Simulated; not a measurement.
Spin states of [In(Me)2(NH3)]+, started from a rough xTB geometry. Each multiplicity (1, 3) was relaxed separately from this start (or a copy with other small noise):

```xyz
13

In     0.0393     0.6174     0.1516
C      1.7515     1.2133    -1.1783
H      2.5989     0.4994    -0.9920
H      2.0250     2.2632    -0.8514
H      1.4540     1.1947    -2.1854
C     -1.6830     0.6196     1.6382
H     -2.2664    -0.2928     1.4814
H     -2.2738     1.4903     1.4349
H     -1.2501     0.6495     2.6374
N     -0.0562    -1.7802    -0.4812
H     -0.7531    -1.9513    -1.2256
H     -0.4088    -2.3684     0.2972
H      0.8224    -2.1548    -0.7268
```

Charge 1. Energies are electronic, without zero-point terms. Only these multiplicities were tried. The multiplicity alone is fixed; the spatial state is the one that the search reached.

Q: What spin state does PBE0/def2-TZVP with def2 ECPs (unrestricted) prefer here?

A: Singlet < triplet. The singlet lies lowest; the triplet follows 55.7 kcal/mol above it.

```
state    ΔE (kcal/mol)  <S²>  point group                                        bonding                                                                Hessian
-------  -------------  ----  -----------  ---------------------------------------------  ---------------------------------------------------------------------
singlet            0.0  0.00           C1                same bonds, T-shaped, trans C/C   very flat minimum (lowest mode 6 cm⁻¹; its symmetry is not resolved)
triplet           55.7  2.02           C1  same bonds, pyramidal, angles summing to 286°  very flat minimum (lowest mode 19 cm⁻¹; its symmetry is not resolved)
```

- singlet: distances In1–C2 2.106 Å, In1–C6 2.106 Å, In1–N10 2.380 Å; angles at In1 100, 100, 160°.
- triplet: distances In1–C2 2.384 Å, In1–C6 2.384 Å, In1–N10 2.439 Å; angles at In1 86, 99, 100°.

Spin–orbit coupling is left out, which matters for heavy atoms.
